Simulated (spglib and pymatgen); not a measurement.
Simulated powder pattern, Co Kα, λ = 1.79026 Å (kinematic, ideal powder, no thermal factors, no anomalous dispersion; the 14 strongest lines at most, above 1 %, up to 2θ = 90°):

```
2θ (°)  I/Imax (%)
------  ----------
19.02           10
31.30          100
36.88           12
38.59          1.7
44.85           30
49.13          8.7
55.71           38
59.42          3.6
65.30           19
68.70          3.3
74.20           20
77.43          1.8
82.72          6.2
85.86          2.0
```

Pick the candidate that matches the pattern.
(A) Cs2TlFeF6, Fm-3m (No. 225), a = b = c = 9.3851 Å, α = β = γ = 90.00°
(B) Cs2TlBiF6, Fm-3m (No. 225), a = b = c = 9.7705 Å, α = β = γ = 90.00°
(C) Cs2TlInF6, Fm-3m (No. 225), a = b = c = 9.6423 Å, α = β = γ = 90.00°
(D) Cs2TlGaF6, Fm-3m (No. 225), a = b = c = 9.3315 Å, α = β = γ = 90.00°

A, Cs2TlFeF6, Fm-3m (No. 225), a = b = c = 9.3851 Å, α = β = γ = 90.00°

Other candidates: Cs2TlInF6, DFT-relaxed, Materials Project mp-989537; Cs2TlBiF6, DFT-relaxed, Materials Project mp-557664; Cs2TlGaF6, DFT-relaxed, Materials Project mp-989558.

Structure: Materials Project mp-504603, relaxed with DFT. By spglib and pymatgen, symprec 0.01 Å.
